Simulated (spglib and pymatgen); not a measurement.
Simulated powder pattern, Fe Kα, λ = 1.93735 Å (kinematic, ideal powder, no thermal factors, no anomalous dispersion; the 14 strongest lines at most, above 1 %, up to 2θ = 90°):

| 2θ (°) | I/Imax (%) |
|---|---|
| 26.23 | 13 |
| 30.34 | 38 |
| 40.53 | 12 |
| 42.76 | 87 |
| 43.51 | 62 |
| 51.45 | 10 |
| 53.91 | 100 |
| 53.97 | 22 |
| 63.17 | 28 |
| 69.66 | 16 |
| 71.14 | 12 |
| 79.78 | 17 |
| 87.68 | 7.8 |
| 87.83 | 6.5 |

Task: To which candidate does the pattern belong?
A. KH3F4, R-3c, hexagonal axes (No. 167), a = b = 7.4032 Å, c = 11.4478 Å, α = β = 90.00°, γ = 120.00°
B. KVF3, Pm-3m (No. 221), a = b = c = 4.1294 Å, α = β = γ = 90.00°
C. KCdF3, Pm-3m (No. 221), a = b = c = 4.3821 Å, α = β = γ = 90.00°
D. KHO, Cmc2₁ (No. 36), a = 3.9181 Å, b = 10.3626 Å, c = 3.9730 Å, α = β = γ = 90.00°

Result: A, KH3F4, R-3c, hexagonal axes (No. 167), a = b = 7.4032 Å, c = 11.4478 Å, α = β = 90.00°, γ = 120.00°

Other candidates: KCdF3, DFT-relaxed, Materials Project mp-10175; KVF3, DFT-relaxed, Materials Project mp-557257; KHO, DFT-relaxed, Materials Project mp-626785.

The structure is the DFT-relaxed one (GGA, GGA+U or r2SCAN) of Materials Project entry mp-29331. Worked out with spglib and pymatgen to 0.01 Å.
